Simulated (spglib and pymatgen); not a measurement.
Total pair distribution g(r) of the ideal crystal, all pairs weighted alike, broadened by a Gaussian of σ = 0.08 Å:

(r (Å), g(r)): (1.6, 0.00); (1.7, 0.10); (1.8, 1.10); (1.9, 2.62); (2.0, 1.47); (2.1, 0.76); (2.2, 0.53); (2.3, 0.48); (2.4, 1.68); (2.5, 2.31); (2.6, 1.46); (2.7, 0.57); (2.8, 1.21); (2.9, 1.37); (3.0, 0.55); (3.1, 0.07); (3.2, 0.00); (3.3, 0.09); (3.4, 0.99); (3.5, 2.33); (3.6, 1.58); (3.7, 0.93); (3.8, 0.65); (3.9, 0.99); (4.0, 1.70); (4.1, 1.69); (4.2, 1.89); (4.3, 1.68); (4.4, 0.59); (4.5, 0.47); (4.6, 0.30); (4.7, 0.06); (4.8, 0.20); (4.9, 0.68); (5.0, 1.32); (5.1, 1.71); (5.2, 1.15); (5.3, 1.23); (5.4, 1.10); (5.5, 0.57); (5.6, 0.55); (5.7, 0.88); (5.8, 0.59); (5.9, 0.85); (6.0, 2.11)

Question: To which candidate does the pair distribution belong?
(A) Dy2Mn2O7, Fd-3m, origin choice 1 (No. 227), a = b = c = 9.8976 Å, α = β = γ = 90.00°
(B) Mn2TeO6, P4₂/mnm (No. 136), a = b = 4.6058 Å, c = 9.0784 Å, α = β = γ = 90.00°
(C) K4MnO4, P-1 (No. 2), a = 6.2393 Å, b = 6.4185 Å, c = 9.3805 Å, α = 78.41°, β = 71.38°, γ = 67.22°
(D) DyMnO3, P6₃cm (No. 185), a = b = 6.1361 Å, c = 11.4285 Å, α = β = 90.00°, γ = 120.00°

Answer: A, Dy2Mn2O7, Fd-3m, origin choice 1 (No. 227), a = b = c = 9.8976 Å, α = β = γ = 90.00°

Other candidates: DyMnO3, DFT-relaxed, Materials Project mp-542479; Mn2TeO6, DFT-relaxed, Materials Project mp-1210598; K4MnO4, DFT-relaxed, Materials Project mp-1211757.

Structure: Materials Project mp-755869, relaxed with DFT. Worked out with spglib and pymatgen to 0.01 Å.
